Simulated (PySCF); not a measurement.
Gas-phase reaction: 2 AlCl₂ + 2 C₃H₆ (propylene) → Al(CH₃)₂Cl + AlCl₃ + 2 C₂H₃ (vinyl)

Computed with PySCF and rigid-rotor harmonic-oscillator thermochemistry at 1 bar. † marks an energy on the PBE0/def2-TZVP geometry and frequencies. Open shells (unrestricted): AlCl₂ (multiplicity 2), C₂H₃ (vinyl) (multiplicity 2); the rest are closed-shell singlets. B3LYP is the form with VWN-RPA correlation. Al(CH₃)₂Cl: computed as isolated molecules; such fragments, hydroxides, amides, oligomers or adducts are transient or little studied in the gas.

| level | ΔH°(298 K), kJ |
|---|---|
| B3LYP/def2-TZVP† | ? |
| BLYP/def2-TZVP† | ? |
| M06-2X/def2-TZVP† | 179 |
| PBE/def2-TZVP† | 187 |
| PBE0/def2-QZVP† | 178 |
| r2SCAN/def2-TZVP† | ? |
| LDA/def2-TZVP† | 225 |
| ωB97X-V/def2-TZVP† | ? |

Q: Some entries are withheld; supply them.

A: 
- B3LYP/def2-TZVP†, ΔH°(298 K), kJ: 165
- BLYP/def2-TZVP†, ΔH°(298 K), kJ: 166
- r2SCAN/def2-TZVP†, ΔH°(298 K), kJ: 151
- ωB97X-V/def2-TZVP†, ΔH°(298 K), kJ: 157
